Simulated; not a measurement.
# Transmission past a defect: armchair graphene nanoribbon (N = 4, H edges), Si in place of one edge or surface C, part 2 of 5

Wanted: the relaxed defect and the transmission past it, beside the channels of the perfect wire.

DFT PBE, plane waves, PAW; relaxation of a wire's period (the session's first sound run).

So far. Step 2 (The relaxed wire): The cell's length comes to 4.324 Å with spin left out.

### 3. The wire at its relaxed period

This step: DFT PBE, plane waves, PAW; channels and complex bands of a perfect wire.

At the relaxed period the Bloch states of the perfect wire are found at each energy: those that move forward count the open channels, and those that decay describe how a disturbance dies away inside the wire itself. An energy step of 0.05 eV is too coarse for the program's thermal average, and saves time.

File input.yaml:

```yaml
crystal:
  lattice:
    - [12.543, 0.0, 0.0]
    - [0.0, 7.0, 0.0]
    - [0.0, 0.0, 4.3239214408]
  atoms:
    - { symbol: C, position: [0.354757898, 0.5, 0.008257472] }
    - { symbol: C, position: [0.548978842, 0.5, 0.999325095] }
    - { symbol: C, position: [0.354757898, 0.5, 0.325075861] }
    - { symbol: C, position: [0.548978842, 0.5, 0.334008238] }
    - { symbol: H, position: [0.721727157, 0.5, 0.389700584] }
    - { symbol: H, position: [0.27823797, 0.5, 0.44363275] }
    - { symbol: C, position: [0.450986285, 0.5, 0.499325095] }
    - { symbol: C, position: [0.645207229, 0.5, 0.508257472] }
    - { symbol: C, position: [0.450986285, 0.5, 0.834008238] }
    - { symbol: C, position: [0.645207229, 0.5, 0.825075861] }
    - { symbol: H, position: [0.27823797, 0.5, 0.889700584] }
    - { symbol: H, position: [0.721727157, 0.5, 0.94363275] }
kpoints:
  mp_grid: { grid: [1, 1, 19] }
scf:
  occupations: { method: fermi_dirac, width: 0.05 }
hamiltonian:
  xc: pbe
output:
  transmission:
    e_range: [-1.5, 1.5]
    de: 0.05
    kmesh: [1, 1]
    reduced_basis: true
    leads: [[0, 0]]
basis:
  ecutwfc: "340 eV"
```

Launch:

```
dft run input.yaml --threads 8 --pin off --max-ram 16384MiB --backend cpu --events-out ev --progress --plain --runs-dir out
```

Numbers of over 12 decimals in the logs are rounded to 6 here.

The program printed:

```text
Warning: basis.ecutwfc = 340 eV is below the records' recommended 420 eV, and the density's cutoff is lower with it unless basis.ecutrho_ratio is high enough to keep the records' density cutoff: compare with a run at a higher cutoff
[...]
Crystal: 12 atoms, lattice volume = 379.645 Å³
Basis set: ecut = 340 eV, 5417 PW (Γ)
Bands: 30, of which v1, the nominal top of the filled ones, is band 18 counted from 1 (17 counted from 0)
Symmetry: 8 space group operations
[...]
k-points: 10 of 19
[...]
SCF iter   1: F=—  HF=-2070.469370 eV  |F-HF|=—  |Δ(HF+E_count)|=         —  Δρ=2.83e-3  dr2=4.79e-2  ethr=1.77e-3  ⟨swp⟩=6.4  Hψ=1631  notcnv=0  defer=16
[...]
SCF iter   6: F=-2070.464839 eV  HF=-2070.464839 eV  |F-HF|=1.64e-8  |Δ(HF+E_count)|=   1.94e-6  Δρ=3.74e-6  dr2=3.16e-8  ethr=2.78e-10  ⟨swp⟩=13.5  Hψ=1790  notcnv=0
SCF 1 converged in 6 iterations: F = -2070.464839 eV  dr2 = 3.16e-8
[...]
transmission: 5 of 30 steps passed
transmission: 10 of 30 steps passed
[...]
transmission: 30 of 30 steps passed
SCF converged after 6 iterations
Free energy (F): -2070.464839 eV
[...]
Internal energy: -2070.464839 eV  (E = F + TS)
E sigma→0 (E₀):  -2070.464839 eV
Fermi energy:    -1.614360 eV
[...]
--- Band table (eV; the first three rows and the last of 10) ---
  k-point 0: bands = [... 14 lower, -5.7490, -5.0872, -3.0160, -2.8574, -0.3943, -0.2800, 1.1237, 1.7328, ... 8 higher]
  k-point 1: bands = [... 14 lower, -5.7583, -5.1234, -3.1399, -2.8863, -0.2695, -0.2586, 1.1445, 1.7549, ... 8 higher]
  k-point 2: bands = [... 14 lower, -5.7964, -5.2282, -3.4511, -2.9710, -0.2353, 0.0881, 1.2070, 1.8203, ... 8 higher]
  k-point 9: bands = [... 14 lower, -6.7426, -6.4083, -4.7454, -4.5047, 0.9105, 1.1977, 2.8373, 3.1873, ... 8 higher]
--- Transmission ---
  basis      : 625 plane waves across, 5 finite elements along
  points     : 1, standing for a mesh of 1 x 1
  energies   : 61 from -1.500000 to 1.500000 eV about the Fermi level, 0.050000 eV apart; the leads are filled to 0.000000 eV, and channels, transmission and decay are at 0.000000 eV
  crystal 0  : C8H4, at the sites [0, 0], period 4.3239 Å: whole cells are its period
    offset         : up to 0.0000 Å between an atom of the period and one for which it stands
    channels       : 0.000000e0 a spin
    conductance    : none, the energies end too early or step too widely for 300 K: set another output.transmission.e_range or a lower de, or, where they end at an eighth of basis.ecutwfc, a higher one
    slowest decay  : 0.1662 /Å at (0.0000, 0.0000)
```

Wall time 16 s (8 threads of Arm Neoverse V1, shared host); peak memory 1.2 GiB.

This step gave:

```
channels at the energy nearest the Fermi level, one spin        : 0
slowest decay in the lead at the energy nearest the Fermi level : 0.1662 Å⁻¹
band gap                                                        : 2.463 eV
```

The open channels of the lead, one spin by energy, zero at the Fermi level:

```
energy (eV)  open channels of the lead, one spin
      -1.50                                    2
      -1.35                                    1
      -1.20                                    0
      -1.05                                    0
      -0.95                                    0
      -0.80                                    0
      -0.65                                    0
      -0.50                                    0
      -0.35                                    0
      -0.20                                    0
      -0.05                                    0
       0.00                                    0
       0.05                                    0
       0.20                                    0
       0.35                                    0
       0.50                                    0
       0.65                                    0
       0.80                                    0
       0.95                                    0
       1.05                                    0
       1.20                                    0
       1.35                                    2
       1.50                                    2
```

The slowest values at each energy, most degenerate partners merged, listed up to 1.5 1/Å. Table of Im kz of the slowest decaying states by energy, zero at the Fermi level:

```
energy (eV)  decay 1 (Å⁻¹)  decay 2 (Å⁻¹)  decay 3 (Å⁻¹)  decay 4 (Å⁻¹)
      -1.50          0.460          0.480          0.554          0.878
      -1.40         0.0250          0.466          0.484          0.556
      -1.25         0.0189         0.0829          0.475          0.490
      -1.15          0.103          0.143          0.481          0.493
      -1.00          0.124          0.223          0.489          0.498
      -0.90          0.135          0.263          0.493          0.501
      -0.80          0.143          0.297          0.497          0.504
      -0.65          0.153          0.343          0.503          0.507
      -0.55          0.158          0.372          0.507          0.510
      -0.40          0.164          0.418          0.511          0.513
      -0.30          0.166          0.457          0.514          0.514
      -0.20          0.167          0.514          0.516          0.516
      -0.05          0.167          0.507          0.518          0.519
       0.00          0.166          0.504          0.518          0.520
       0.05          0.165          0.501          0.519          0.521
       0.20          0.162          0.490          0.520          0.523
       0.30          0.158          0.481          0.521          0.524
       0.40          0.153          0.471          0.522          0.525
       0.55          0.144          0.454          0.522          0.525
       0.65          0.135          0.441          0.522          0.525
       0.80          0.120          0.417          0.522          0.525
       0.90          0.106          0.399          0.522          0.524
       1.00         0.0893          0.377          0.521          0.523
       1.15         0.0490          0.333          0.520          0.521
       1.25          0.209          0.368          0.519          0.520
       1.40          0.420          0.516          0.518          0.563
       1.50          0.438          0.513          0.518          0.561
```

By hand: a barrier of this wire, of length L, would pass T ∝ exp(−2κL) at this energy; with κ = 0.166 Å⁻¹ one decade takes ln 10 / (2κ) = 6.93 Å.

At the computed energy nearest the Fermi level there are 0 channels a spin; the gap is 2.46 eV.

(Part 2 of 5 ends here.)

[Logs are printed without paths, hosts, clocks, repeated set-up lines and the standing remarks that a program may print on its own settings, such as how far it seeks lower states.]

[Hosts, paths, dates, database ids (printed as entryN), source tags and the programs' standing remarks are cut or masked in the printed files.]
